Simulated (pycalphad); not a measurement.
## Effect of Zr content in Al-Zr

Source of the numbers: pycalphad with the COST 507 light-alloy database (1999); pressure 1 atm. These are 1990s assessments: newer ones move some temperatures and phases. Phase fractions are per mole of atoms.

```
alloy              liquidus (°C)  first solid  solidus (°C)        phases at 252 °C
-----------------  -------------  -----------  ------------  ----------------------
Al-3.86Zr (at.%)            1297        AL3ZR           661    fcc 0.85, AL3ZR 0.15
Al-15.46Zr (at.%)           1567        AL3ZR           661    AL3ZR 0.62, fcc 0.38
Al-46.38Zr (at.%)           1570       AL3ZR2          1492  ALZR 0.64, AL3ZR2 0.36
```

Database names, with the compositions (at.%) that they take in these runs: AL3ZR: Al 75 Zr 25; AL3ZR2: Al 60 Zr 40; ALZR: Al 50 Zr 50.
